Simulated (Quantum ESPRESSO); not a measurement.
Quantum ESPRESSO 7.5, DFT, PBE, plane waves, SSSP 1.1.2 efficiency PBE: bcc Fe with 1 Cu on Fe sites (Fe7Cu), unrelaxed at the host's lattice constant, 8 atoms, spin-polarised from a ferromagnetic start (nspin = 2, starting_magnetization 0.3 on Fe). Basis and mesh were picked for this test and aren't claimed converged.

```yaml
cell: 4.96, 4.96, 4.96 Å; 109.5, 109.5, 109.5°
task: scf
k mesh: 3×3×3
ecutwfc: 45 Ry
ecutrho: 360 Ry
occupations: smearing
smearing: mv
degauss: 0.02 Ry
conv_thr: 8e-09 Ry
tprnfor: true
tstress: false
k-point pools (-nk): 8
diagonalization: david (default)
k-points computed (for each spin): 4
bands: 79
electrons: 131
G-vectors of the density: 73093
FFT grid: 60×60×60
symmetry_operations: 48
```

One run each.

All on 8 ranks. Base settings, kept where nothing else is said: mixing_mode = plain (default), mixing_beta = 0.7 (default), mixing_ndim = 8 (default). The settings tried:
- the base settings
- mixing_mode = local-TF, mixing_beta = 0.4
- mixing_mode = local-TF, mixing_beta = 0.2
- mixing_mode = TF, mixing_beta = 0.1
- mixing_ndim = 2
- mixing_beta = 0.1
- mixing_mode = TF, mixing_beta = 1
- mixing_beta = 0.2
- mixing_ndim = 16
- mixing_mode = TF
- mixing_mode = TF, mixing_beta = 0.4
- mixing_mode = local-TF
- mixing_ndim = 4
- mixing_beta = 0.4
- mixing_mode = TF, mixing_beta = 0.2
- mixing_mode = local-TF, mixing_beta = 0.1
- mixing_beta = 1

**Question.** Predict which of these converge in the fewest SCF iterations.

**Answer.** Fewest SCF iterations, with those close behind: mixing_mode = local-TF (12); mixing_mode = TF (14); mixing_beta = 1 (15); mixing_ndim = 4 (15); mixing_ndim = 16 (15). Most among those that reach the base run's result: mixing_mode = local-TF, mixing_beta = 0.1 (48). No convergence: mixing_ndim = 2 (not converged after the 100 iterations allowed).

```csv
setting,SCF iterations,end
mixing_mode = local-TF,12,converged
mixing_mode = TF,14,converged
mixing_beta = 1,15,converged
mixing_ndim = 4,15,converged
mixing_ndim = 16,15,converged
the base settings,16,converged
mixing_beta = 0.4,16,converged
"mixing_mode = TF, mixing_beta = 0.4",16,converged
"mixing_mode = local-TF, mixing_beta = 0.4",16,converged
"mixing_mode = TF, mixing_beta = 1",19,converged
mixing_beta = 0.2,21,converged
"mixing_mode = local-TF, mixing_beta = 0.2",21,converged
"mixing_mode = TF, mixing_beta = 0.1",35,converged
mixing_beta = 0.1,36,converged
"mixing_mode = TF, mixing_beta = 0.2",36,converged
"mixing_mode = local-TF, mixing_beta = 0.1",48,converged
mixing_ndim = 2,100,not converged
```
